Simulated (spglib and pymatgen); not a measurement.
Film: Tb2Tl, P6₃/mmc (No. 194), a = b = 5.3968 Å, c = 6.7102 Å, α = β = 90.00°, γ = 120.00°.

Substrate: MgO, Fm-3m (No. 225), a = b = c = 4.1940 Å, α = β = γ = 90.00°; face (001).

Question: Find a small coincidence cell for low-index faces of Tb2Tl on MgO (001), and its misfit.

Answer: This is not unique; one that fits is lattice matching after Zur and McGill, cells up to 250 Å², about 3 % in length and 1 % in angle, strain as put on the film; geometry alone, chemistry at the interface ignored.

```csv
film face,film meshes,substrate meshes,area (Å²),side 1 (Å),side 2 (Å),angle (°),strain 1 (%),strain 2 (%)
(001),none,–,–,–,–,–,–,–
(100),5,20,175.9,8.39,20.97,90.0,-2.6,-0.3
(110),none,–,–,–,–,–,–,–
(101),3,16,140.7,11.86,11.86,90.0,+3.1,+3.1
```

MgO: Structure: Materials Project mp-1265, relaxed with DFT.

Structure: Materials Project mp-1704, relaxed with DFT. Worked out with spglib and pymatgen to 0.01 Å.
